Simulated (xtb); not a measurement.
Intended: Br₂Pb, charge -1, doublet, geometry from GFN2-xTB (such geometries of metal compounds can be far from the true shape) (a state made from the parent by changing its charge; the spin is typed, not shown lowest), GFN2-xTB with ALPB(water) (xtb).

The xtb input:
```
$ xtb mol.xyz --gfn 2 --chrg -1 --uhf 1 --alpb water --json

# file mol.xyz
4

Pb    0.00230907    0.00052480    0.72009891
Br    1.27870100   -1.88230304   -0.84628204
Br   -1.28411083    1.88107350   -0.84080683
```

What the program printed (banner, timings and long lists left out):

```
########################################################################
[ERROR] Program stopped due to fatal error
-2- reading geometry input 'mol.xyz' failed
-1- Error: Atom number missmatch in xyz file
 --> mol.xyz:1:1
  |
1 | 4
  | ^ found 3 atoms in input
  |
########################################################################
```

### Question
Diagnose this run.

### Answer
The first line of the XYZ file counts one atom too many. The program stops before any SCF cycle: `-1- Error: Atom number missmatch in xyz file`. Mend: give the true count.
```diff
 # file mol.xyz
-4
+3
```
The mended run converges to -10.89986 Eh.
